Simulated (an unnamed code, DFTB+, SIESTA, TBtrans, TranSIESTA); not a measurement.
# Green-function transport: C4 chain between two Pt chains, part 2 of 4

Which level of theory is enough for the transmission of C4 chain between two Pt chains? The current runs along the third cell vector; the first and last atoms are layers of the leads.

SIESTA 5.4.2, TranSIESTA 5.4.2, TBtrans 5.4.2, the unnamed code and DFTB+ 25.1; PBE, numerical atomic orbitals (DZP), PseudoDojo norm-conserving files converted to PSML; other levels are named step by step (the session's first sound run).

So far. Step 2 (Bulk run of the lead): SIESTA lists orbital radii in bohr. The longest on the lead's atoms, 6.39 bohr, is 3.38 Å, so two such orbitals overlap up to 6.77 Å; the nearest atoms of layers two apart are 12.00 Å apart. The projectors of the pseudopotentials let the Hamiltonian reach a little farther than the overlap. Step 3 (Self-consistent junction, 0 V, case PBE, DZP): The open region is not held to a fixed charge; it ends 0.010 electron over neutrality, which is small.

**4. T(E) at 0 V, case PBE, DZP**

This step: PBE, numerical atomic orbitals (DZP), PseudoDojo norm-conserving files converted to PSML; open system by non-equilibrium Green functions (TBtrans 5.4.2).

T(E) comes from the Green function of the saved Hamiltonian with both leads attached, energy by energy.

Input file TBT.fdf:

```
TS.Voltage 0 eV
%block TBT.k
  1 0 0 0.0
  0 1 0 0.0
  0 0 1 0.0
%endblock TBT.k
%block TBT.Contour.line
  from -2.0125 eV to 2.0125 eV
  delta 0.025 eV
  method mid-rule
%endblock TBT.Contour.line
TBT.T.Bulk true
TBT.DOS.Gf true
TBT.T.Eig 3
TBT.Elecs.Eta 0.0001 eV
TBT.DOS.A true
TBT.Current.Orb true
%include DEV.fdf
```

On the command line:

```console
$ OMP_NUM_THREADS=1 tbtrans TBT.fdf > dzp.tbt0.out
```

Numbers of over 12 decimals in the logs are rounded to 6 here.

The log of the run:

```text
[set-up: chosen lines alone; mixer, timer, moment and ruler lines and repeats of a warning are left out throughout]
                           *  WELCOME TO TBtrans  *
reinit: Reading from file TBT.fdf
reinit: System Label: DEV
tbt: Number of transport k-points = 1
tbt: Electronic temperature (reference)             =  300.0000 K
tbt: No applied bias
tbt:           >> Electrodes <<
tbt: >> Left
tbt:   Chemical shift                               =    0.000000 eV
tbt:   Electronic temperature                       =  300.000000 K
tbt:   Electrode self-energy imaginary Eta          =  0.1000E-03 eV
tbt: >> Right
tbt:   Chemical shift                               =    0.000000 eV
tbt:   Electronic temperature                       =  300.000000 K
tbt:   Electrode self-energy imaginary Eta          =  0.1000E-03 eV
ts:              >> TBtrans contour <<
 Left principal cell is perfect!
 Right principal cell is perfect!
Region (8): [A]-device
  [ 5 -- 12 ]
  [ 1 -- 4 ]
  [ 5 -- 6 ]
  [ 13 -- 16 ]
  [ 11 -- 12 ]
Region (4): [TRI] device region
tbt: Estimated file size of DEV.TBT.nc: 6.799 MB
[...]
Currents (ensure entire Fermi function window):
Left -> Right, V [V] / I [A]:  0.00000     V /  0.00000     A
Left -> Right, V [V] / P [W]:  0.00000     V /  0.00000     W
```

This step gave:

| Quantity | Value |
| --- | --- |
| transmission at the Fermi level | 1.999 |
| open channels of the lead | 3.998 |
| conductance | 1.999 G₀ |
| thermopower | -0.3272 μV/K |

One spin. Transmission against energy, zero at the Fermi level:

energy (eV), transmission and a bar:
```
   -2.000       1.93 #############################
   -1.800       1.90 ############################
   -1.600       1.88 ############################
   -1.400       1.87 ############################
   -1.200       1.86 ############################
   -1.000       1.87 ############################
   -0.800       1.89 ############################
   -0.600       1.91 #############################
   -0.400       1.94 #############################
   -0.200       1.97 ##############################
    0.000       2.00 ##############################
    0.125       2.01 ##############################
    0.200       2.00 ##############################
    0.400       1.93 #############################
    0.600       1.54 #######################
    0.800       0.00 
    1.000       0.00 
    1.200       0.00 
    1.400       0.00 
    1.600       0.00 
    1.800       0.00 
    2.000       0.00
```

Mulliken DOS an atom, one spin over height of the atomic layer and energy from the Fermi level.

Ten even steps from '_' (0.00 states/eV) to '@' (4.44 states/eV), each cell a mean:
```
________________
________________
________________
________________
________________
________________
________________
....________....
....________....
::..________..::
::..________..::
....________....
@@##________##@@
--@@________@@--
..##________##..
++++________++++
@@==________==@@
--..________..--
::..________..::
::..________..::
________________
________________
```
Columns: height of the atomic layer (Å) from 10.8 to 23.0 (not evenly spaced); rows upwards: energy from the Fermi level (eV) from -2 to 2.

One spin. The open channels of the lead by energy, zero at the Fermi level:

energy (eV), open channels of the lead and a bar from the least value:
```
   -2.000       3.00 ############
   -1.800       3.00 ############
   -1.600       4.00 ##################
   -1.400       4.00 ##################
   -1.200       4.00 ##################
   -1.000       5.99 ##############################
   -0.800       5.99 ##############################
   -0.600       5.99 ##############################
   -0.400       5.99 ##############################
   -0.200       4.00 ##################
    0.000       4.00 ##################
    0.200       4.00 ##################
    0.400       3.00 ############
    0.600       3.00 ############
    0.800       1.00 
    1.000       1.00 
    1.200       1.00 
    1.400       1.00 
    1.600       1.00 
    1.800       1.00 
    2.000       1.00
```

The density of states, device has structure finer than the step of the table below, so its rows give means over 0.2 eV, whole bins alone (the curve runs from -2 to 2 eV). Peaks (eV: height): -1.05: 13.8, -0.30: 18.7.

One spin; device region. The density of states, device by energy, zero at the Fermi level; means over each step:

energy (eV), density of states, device (states/eV) and a bar:
```
     -1.8        2.0 ####
     -1.6        3.1 ######
     -1.4        4.2 ########
     -1.2        5.2 ##########
     -1.0       13.0 ##########################
     -0.8        9.7 ####################
     -0.6        8.6 #################
     -0.4       14.7 ##############################
     -0.2        9.2 ##################
      0.0        4.3 ########
      0.2        4.8 #########
      0.4        3.7 #######
      0.6        3.7 #######
      0.8        0.9 #
      1.0        0.3 
      1.2        0.3 
      1.4        0.3 
      1.6        0.3 
      1.8        0.3
```

Eigenchannel transmission against energy, zero at the Fermi level:

```
energy (eV)  channel 1  channel 2  channel 3
     -2.000      0.963      0.963    0.00126
     -1.900      0.956      0.956    0.00128
     -1.800      0.950      0.950    0.00131
     -1.700      0.944      0.944    0.00137
     -1.600      0.939      0.939    0.00171
     -1.500      0.935      0.935    0.00193
     -1.400      0.932      0.932    0.00206
     -1.300      0.931      0.931    0.00217
     -1.200      0.930      0.930    0.00231
     -1.100      0.931      0.931    0.00247
     -1.000      0.933      0.933    0.00265
     -0.900      0.937      0.937    0.00287
     -0.800      0.941      0.941    0.00311
     -0.700      0.947      0.947    0.00339
     -0.600      0.953      0.953    0.00369
     -0.500      0.960      0.960    0.00401
     -0.400      0.968      0.968    0.00433
     -0.300      0.976      0.976    0.00466
     -0.200      0.984      0.984    0.00496
     -0.100      0.991      0.991    0.00523
      0.000      0.997      0.997    0.00546
      0.100      1.000      1.000    0.00563
      0.200      0.998      0.998    0.00578
      0.300      0.987      0.987    0.00599
      0.400      0.961      0.961    0.00318
      0.500      0.903      0.903    0.00208
      0.600      0.770      0.770    0.00157
      0.700      0.388      0.388    0.00129
      0.800    0.00112     3.9e-8     3.9e-8
      0.900     1.0e-3     3.6e-9     3.6e-9
      1.000     9.1e-4    9.2e-10    9.2e-10
      1.100     8.5e-4    3.4e-10    3.4e-10
      1.200     8.0e-4    1.6e-10    1.6e-10
      1.300     7.6e-4    8.8e-11    8.8e-11
      1.400     7.3e-4    5.3e-11    5.3e-11
      1.500     7.1e-4    3.5e-11    3.5e-11
      1.600     6.9e-4    2.5e-11    2.5e-11
      1.700     6.7e-4    1.9e-11    1.9e-11
      1.800     6.6e-4    1.5e-11    1.5e-11
      1.900     6.4e-4    1.3e-11    1.3e-11
      2.000     6.3e-4    1.2e-11    1.2e-11
```

The conductance is 2.00 G0. The largest eigenchannels at the Fermi level pass 1.00 and 1.00. By hand: With G0 = 2e²/h = 77.48 µS, G = 2.00 × 77.48 µS = 155 µS, a resistance of 6.46 kΩ. Mott's formula S = −(π²k²T/3e) d ln T/dE has the factor 7.33 µV/K × eV at 300 K; T(−0.05 eV) = 1.994 and T(+0.05 eV) = 2.003 give a slope of 0.0466 per eV and S ≈ -0.341 µV/K, against -0.327 from the full integral.

**5. The same cell by plane waves**

This step: PBE, plane waves with PAW; transmission by layers (unnamed code).

Plane waves have no basis tied to the atoms, so this run checks the orbital bases from outside. It uses PAW potentials and a periodic cell whose end atoms stand for the leads. Level: PBE, plane waves with PAW; transmission by layers.

Input file input.yaml:

```yaml
crystal:
  lattice:
    - [9.0, 0.0, 0.0]
    - [0.0, 9.0, 0.0]
    - [0.0, 0.0, 33.8314]
  atoms:
    - { symbol: Pt, position: [0.5, 0.5, 0.0354700072] }
    - { symbol: Pt, position: [0.5, 0.5, 0.1064100215] }
    - { symbol: Pt, position: [0.5, 0.5, 0.1773500358] }
    - { symbol: Pt, position: [0.5, 0.5, 0.2482900501] }
    - { symbol: Pt, position: [0.5, 0.5, 0.3192300644] }
    - { symbol: Pt, position: [0.5, 0.5, 0.3901700787] }
    - { symbol: C, position: [0.5, 0.5, 0.4438391553] }
    - { symbol: C, position: [0.5, 0.5, 0.4801959127] }
    - { symbol: C, position: [0.5, 0.5, 0.5198040873] }
    - { symbol: C, position: [0.5, 0.5, 0.5561608447] }
    - { symbol: Pt, position: [0.5, 0.5, 0.6098299213] }
    - { symbol: Pt, position: [0.5, 0.5, 0.6807699356] }
    - { symbol: Pt, position: [0.5, 0.5, 0.7517099499] }
    - { symbol: Pt, position: [0.5, 0.5, 0.8226499642] }
    - { symbol: Pt, position: [0.5, 0.5, 0.8935899785] }
    - { symbol: Pt, position: [0.5, 0.5, 0.9645299928] }
kpoints:
  mp_grid: { grid: [1, 1, 3] }
hamiltonian:
  xc: pbe
scf:
  occupations: { method: fermi_dirac, width: 0.05 }
output:
  transmission:
    leads: [[0, 1]]
    e_range: [-2.0, 2.0]
    de: 0.05
    kmesh: [1, 1]
    reduced_basis: true
  write_potential: true
  write_density: true
  volumetric_format: npy
```

On the command line:

```console
$ dft run input.yaml --threads 1 --pin off --max-ram 4096MiB --backend cpu --events-out ev --progress --plain --runs-dir out
```

The log of the run:

```text
Engine: dft, x86_64-unknown-linux-gnu
Pseudopotentials: kind: paw
Pseudopotential: Pt, paw, valence charge 18, recommended cutoff 420 eV (normal), Pt.paw
Pseudopotential: C, paw, valence charge 4, recommended cutoff 420 eV (normal), C.paw
Functional definition: PBE
  parameter kappa = 0.804
  parameter beta = 0.066725
  exchange = pbe_x(kappa = kappa, mu = beta*pi^2/3)
  correlation = pbe_c(beta = beta)
Crystal: 16 atoms, lattice volume = 2740.343 Å³
Basis set: ecut = 420 eV, 53573 PW (Γ)
Bands: 140, of which v1, the nominal top of the filled ones, is band 116 counted from 1 (115 counted from 0)
Symmetry: 16 space group operations
Space group: P4/mmm (ITA 123), of the structure as read, at distance tolerance 1.4e-4 Å
k-points: 2 of 3
Non-local potential: Pt, projectors of the file, l = 0: 3, l = 1: 2, l = 2: 2, l = 3: 1
Non-local potential: C, projectors of the file, l = 0: 2, l = 1: 2, l = 2: 1
PAW form: soft (Blöchl's): semilocal exchange-correlation on the pseudo side does not see the compensation charge
PAW one-centre angular grid: Pt, 590 points (default); XC on 64 Gauss nodes
PAW one-centre angular grid: C, 110 points (default); XC on 64 Gauss nodes
Initial density: superposition of atomic densities (neutral atoms: chi_scale 0, normalization atom), corrected by the library's trained network
Initial wavefunctions: pseudopotential atomic-orbital guess
Functional: x = pbe(κ = 0.804, μ = 0.219515), c = pbe(β = 0.066725)
SCF iter   1: F=—  HF=-151243.280112 eV  |F-HF|=—  |Δ(HF+E_count)|=         —  Δρ=5.22e-3  dr2=8.35e-1  ethr=1.77e-3  ⟨swp⟩=6.5  Hψ=1086  notcnv=0  defer=5
preconditioner: auto → LDOS  [metal: Δε(μ)=0.059 eV  Ē_g=5.379 eV  σ=0.050 eV  W_gap=0.29  n_scr=278 (ndim 8)  ℏωp=8.3 eV  f_vac=0.778  D(μ)=28.06/eV (n_scr^D=110)  β→1.0]
SCF iter   2: F=—  HF=-151243.219166 eV  |F-HF|=—  |Δ(HF+E_count)|=   6.09e-2  Δρ=2.17e-3  dr2=1.46e-1  ethr=3.60e-4  ⟨swp⟩=3.0  Hψ=449  notcnv=0  defer=16
SCF iter   3: F=—  HF=-151243.222828 eV  |F-HF|=—  |Δ(HF+E_count)|=   3.66e-3  Δρ=9.70e-4  dr2=5.29e-2  ethr=6.31e-5  ⟨swp⟩=2.5  Hψ=445  notcnv=0  defer=16
SCF iter   4: F=—  HF=-151243.219209 eV  |F-HF|=—  |Δ(HF+E_count)|=   3.62e-3  Δρ=5.47e-4  dr2=1.72e-2  ethr=2.28e-5  ⟨swp⟩=2.0  Hψ=478  notcnv=0  defer=16
SCF iter   5: F=—  HF=-151243.217706 eV  |F-HF|=—  |Δ(HF+E_count)|=   1.50e-3  Δρ=2.76e-4  dr2=5.21e-3  ethr=7.41e-6  ⟨swp⟩=2.0  Hψ=353  notcnv=0  defer=16
SCF iter   6: F=—  HF=-151243.217795 eV  |F-HF|=—  |Δ(HF+E_count)|=   8.90e-5  Δρ=1.52e-4  dr2=1.58e-3  ethr=2.25e-6  ⟨swp⟩=1.0  Hψ=264  notcnv=0  defer=16
SCF iter   7: F=—  HF=-151243.217983 eV  |F-HF|=—  |Δ(HF+E_count)|=   1.88e-4  Δρ=5.98e-5  dr2=2.56e-4  ethr=6.81e-7  ⟨swp⟩=2.0  Hψ=312  notcnv=0  defer=16
SCF iter   8: F=—  HF=-151243.218017 eV  |F-HF|=—  |Δ(HF+E_count)|=   3.41e-5  Δρ=1.67e-5  dr2=2.71e-5  ethr=1.10e-7  ⟨swp⟩=2.0  Hψ=395  notcnv=0  defer=16
SCF iter   9: F=—  HF=-151243.218343 eV  |F-HF|=—  |Δ(HF+E_count)|=   3.26e-4  Δρ=5.36e-6  dr2=2.39e-6  ethr=1.17e-8  ⟨swp⟩=2.0  Hψ=393  notcnv=0  defer=16
SCF iter  10: F=—  HF=-151243.218343 eV  |F-HF|=—  |Δ(HF+E_count)|=   3.07e-7  Δρ=2.48e-6  dr2=4.36e-7  ethr=1.03e-9  ⟨swp⟩=2.0  Hψ=396  notcnv=0  defer=16
SCF iter  11: F=-151243.218344 eV  HF=-151243.218344 eV  |F-HF|=4.61e-8  |Δ(HF+E_count)|=   1.52e-7  Δρ=1.01e-6  dr2=4.13e-8  ethr=4.31e-11  ⟨swp⟩=14.0  Hψ=921  notcnv=0
SCF 1 converged in 11 iterations: F = -151243.218344 eV  dr2 = 4.13e-8
[...]
transmission: 6 of 55 steps passed
transmission: 11 of 55 steps passed
[...]
transmission: 39 of 55 steps passed
WARN: the run was ended behind the SCF: a stop after 41 completed steps of the transmission. The result of record stands; what else was asked for is given out only as far as it was finished by then, or is formed of that. The run will not end as completed
SCF converged after 11 iterations
Free energy (F): -151243.218344 eV
Harris-Foulkes:  -151243.218344 eV  (|F-HF|=4.61e-8)
Internal energy: -151242.994948 eV  (E = F + TS)
E sigma→0 (E₀):  -151243.106646 eV
Entropy (-TS):   -0.223396 eV (-13.962 meV/atom)
Fermi energy:    -4.092188 eV
--- Per-component energies (eV) ---
  E_band       = -7331.245603
  E_kinetic    = 7985.665164
  E_local      = -76470.950176  (includes V_loc(G=0)·N_el)
  E_nonlocal   = 2534.830019
  E_hartree    = 32975.453634
  E_xc         = -3292.348687
  E_vxc        = -3812.095324  (∫ρ·V_xc dr)
  E_paw        = -113859.552780  (= ΣΔE_a)
  E_vpaw       = -3519.623742  (= ΣTr[D̂ρ^β])
  E_aug_tail   = 0.002318  (compensation charges beyond the density's cutoff)
  E_ewald      = -1116.094440
  E_smearing   = -0.223396  (= −TS)
  E_closure    = -0.000000  (closes the sum)
  Σ components = -151243.218344   (vs F -151243.218344, Δ=0.00e0)
--- Band table (eV) ---
  k-point 0: bands = [... 112 lower, -4.5159, -4.4331, -4.1217, -4.0675, -3.8405, -3.8405, -3.8387, -3.8313, ... 20 higher]
  k-point 1: bands = [... 112 lower, -4.4791, -4.4391, -4.1429, -4.1429, -4.1147, -4.0692, -3.8385, -3.8158, ... 20 higher]
Error: SIGTERM received: cancelled by the caller after 41 completed steps of the transmission, in an analysis behind the self-consistent cycle: that cycle's result was reported, and what else the deck asks for behind it is given out only as far as it was finished by then, or is formed of that: a resume of the run directory makes the rest
```

The job ended after 19 min (1 thread; peak memory 3.6 GiB).

Reading the cycles: dr2 is the Hartree energy of the density residual (eV), the measure of convergence; HF is the Harris–Foulkes estimate of the energy, which meets the free energy F at convergence.

The run was cut off at its time limit.

The program's message: “Error: SIGTERM received: cancelled by the caller after 41 completed steps of the transmission, in an analysis behind the self-consistent cycle: that cycle's result was reported, and what else the deck …”

The time given ran out before the run ended, so this step gives no result.

**6. Self-consistent junction, 0 V, case basis SZ**

This step: PBE, numerical atomic orbitals (SZ), PseudoDojo norm-conserving files converted to PSML; open system by non-equilibrium Green functions (TranSIESTA 5.4.2).

Changed here: basis SZ. A smaller basis is cheaper as a rule and a larger one more complete; the conductance shows what that is worth. The electrode was run again at this level first.

Input file DEV.fdf:

```
SystemLabel DEV
NumberOfAtoms 16
NumberOfSpecies 2
%block ChemicalSpeciesLabel
  1 78 Pt
  2 6 C
%endblock ChemicalSpeciesLabel
LatticeConstant 1.0 Ang
%block LatticeVectors
  9.000000 0.000000 0.000000
  0.000000 9.000000 0.000000
  0.000000 0.000000 33.831400
%endblock LatticeVectors
AtomicCoordinatesFormat Ang
%block AtomicCoordinatesAndAtomicSpecies
  4.500000 4.500000 1.200000 1
  4.500000 4.500000 3.600000 1
  4.500000 4.500000 6.000000 1
  4.500000 4.500000 8.400000 1
  4.500000 4.500000 10.800000 1
  4.500000 4.500000 13.200000 1
  4.500000 4.500000 15.015700 2
  4.500000 4.500000 16.245700 2
  4.500000 4.500000 17.585700 2
  4.500000 4.500000 18.815700 2
  4.500000 4.500000 20.631400 1
  4.500000 4.500000 23.031400 1
  4.500000 4.500000 25.431400 1
  4.500000 4.500000 27.831400 1
  4.500000 4.500000 30.231400 1
  4.500000 4.500000 32.631400 1
%endblock AtomicCoordinatesAndAtomicSpecies
XC.Functional GGA
XC.Authors PBE
PAO.BasisSize SZ
PAO.EnergyShift 0.01 Ry
PAO.SplitNorm 0.15
Mesh.Cutoff 300 Ry
ElectronicTemperature 300 K
Spin non-polarized
MaxSCFIterations 200
SCF.MustConverge true
SCF.DM.Tolerance 0.002
SCF.H.Tolerance 0.03 eV
TS.SCF.DM.Tolerance 0.0001
TS.SCF.H.Tolerance 2.205e-04 Ry
SCF.Mixer.Method Pulay
SCF.Mixer.Weight 0.1
SCF.Mixer.History 10
WriteMullikenPop 1
%block kgrid.MonkhorstPack
  1 0 0 0.0
  0 1 0 0.0
  0 0 5 0.0
%endblock kgrid.MonkhorstPack
%block TS.Elecs
  Left
  Right
%endblock TS.Elecs
%block TS.Elec.Left
  HS ELEC.TSHS
  chemical-potential Left
  semi-inf-direction -A3
  electrode-position 1
  bulk true
  Eta 0.0001 eV
  Out-of-core true
  tbt.Out-of-core false
%endblock TS.Elec.Left
%block TS.Elec.Right
  HS ELEC.TSHS
  chemical-potential Right
  semi-inf-direction +A3
  electrode-position end -1
  bulk true
  Eta 0.0001 eV
  Out-of-core true
  tbt.Out-of-core false
%endblock TS.Elec.Right
%block TS.ChemPots
  Left
  Right
%endblock TS.ChemPots
%block TS.ChemPot.Left
  mu V/2
  contour.eq
    begin
      C-Left
      T-Left
    end
%endblock TS.ChemPot.Left
%block TS.Contour.C-Left
  part circle
  from -120.0 eV + V/2 to -10 kT + V/2
  points 40
  method g-legendre
%endblock TS.Contour.C-Left
%block TS.Contour.T-Left
  part tail
  from prev to inf
  points 10
  method g-fermi
%endblock TS.Contour.T-Left
%block TS.ChemPot.Right
  mu -V/2
  contour.eq
    begin
      C-Right
      T-Right
    end
%endblock TS.ChemPot.Right
%block TS.Contour.C-Right
  part circle
  from -120.0 eV - V/2 to -10 kT - V/2
  points 40
  method g-legendre
%endblock TS.Contour.C-Right
%block TS.Contour.T-Right
  part tail
  from prev to inf
  points 10
  method g-fermi
%endblock TS.Contour.T-Right
TS.Elecs.Neglect.Principal true
TS.Contours.Eq.Pole 2.5 eV
%block TS.Contours.nEq
  neq
%endblock TS.Contours.nEq
%block TS.Contour.nEq.neq
  part line
  from -|V|/2 - 5 kT to |V|/2 + 5 kT
  delta 0.02 eV
  method mid-rule
%endblock TS.Contour.nEq.neq
Diag.ParallelOverK true
SaveElectrostaticPotential true
DM.UseSaveDM true
SolutionMethod transiesta
TS.Voltage 0 eV
TS.SCF.dQ.Converge false
TS.Contours.nEq.Eta 0.005 eV
```

On the command line:

```console
$ OMP_NUM_THREADS=1 siesta DEV.fdf > szp.scf0.out
```

The log of the run:

```text
[...]
initatomlists: Number of atoms, orbitals, and projectors:     16   136   416
siesta: k-grid: Number of k-points = 3
ts: Voltage                                         =    0.0000 Volts
Attempting to read DM, EDM from TSDE file... Failed...
Attempting to read DM from file... Failed...
InitMesh: MESH = 96 x 96 x 360 = 3317760
[...]
iscf     Eharris(eV)        E_KS(eV)     FreeEng(eV)     dDmax    Ef(eV) dHmax(eV)
[...]
ts-scf:    9   -53306.068696   -53306.072243   -53306.072243  0.000288 -2.800013  0.008924
[...]
ts-q:    87.879    71.591     0.318    71.591     0.318 -0.712E-02
ts-scf:   12   -53306.074622   -53306.074776   -53306.074776  0.000029 -2.800013  0.000780
[...]
SCF Convergence by DM+H criterion
max |DM_out - DM_in|         :     0.0000292144
max |H_out - H_in|      (eV) :     0.0007801903
     Q(TS) - Q(dev)          :    -0.0071182044
SCF cycle converged after 12 iterations
Total charge                  [Q]  :    231.99288
Excess charge                [dQ]  : -7.11820E-03
siesta:         Total =  -43205.467096
siesta:         Fermi =      -2.800013
dhscf: Vacuum level (max, mean) =    3.022865    0.942885 eV
Job completed
```

Numbers from this step:

```yaml
orbitals: 136
excess_charge_of_the_open_region: -0.00712 e
```

The open region is not held to a fixed charge; it ends 0.0071 electron under neutrality, which is small. The largest force on an atom between the electrode layers and over 3 Å from them is 8.0 eV/Å, so this geometry lies far from its minimum at this level.

[end of part 2 of 4]

[Logs are printed without paths, hosts, clocks, repeated set-up lines and the standing remarks that a program may print on its own settings, such as how far it seeks lower states.]

[Hosts, paths, dates, database ids (printed as entryN), source tags and the programs' standing remarks are cut or masked in the printed files.]

[The hand estimate by Mott's formula is printed only where it lies within 25 % of the full integral.]
